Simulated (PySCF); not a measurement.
Gas-phase reaction: 2 S + C → CS2

Energies from PySCF (xtb for GFN2), thermal terms from the rigid-rotor harmonic-oscillator model, ideal gas at 1 bar. The comparison is the NASA 1993 polynomial table, which mixes measured and estimated data. † marks an energy on the PBE0/def2-TZVP geometry and frequencies; other levels use their own. MP2 freezes the core. Open shells (unrestricted): S (multiplicity 3, electronic degeneracy 9), C (multiplicity 3, electronic degeneracy 9); the rest are closed-shell singlets. GFN2 has no spin-polarisation term. Spin-orbit splitting is ignored; it lowers the true energy and changes the entropy of S, C. MP2 isn't extrapolated to the basis-set limit; its ΔH°(298 K) is -1126.2 kJ in def2-SVP and -1190.1 kJ in def2-TZVPP. The harmonic model lacks anharmonicity and excited electronic states, which grow with temperature; levels with a mode under 35 cm⁻¹ are left out.

```csv
level,"ΔH°(298 K), kJ",minus table,"ΔG°(1000 K), kJ"
table,-1153.7,-,-890.1
BLYP/def2-TZVP†,-1184.1,-30.4,-916.4
GFN2-xTB,-1367.2,-213.5,-1103.8
HF/def2-TZVP†,-677.5,476.2,-409.8
M06-2X/def2-TZVP†,-1164.3,-10.6,-896.6
MP2/def2-SVP†,-1126.2,27.5,-858.5
MP2/def2-TZVPP†,-1190.1,-36.4,-922.4
ωB97M-V/def2-TZVP†,-1167.2,-13.5,-899.5
ωB97X-V/def2-TZVP†,-1151.2,2.5,-883.5
```
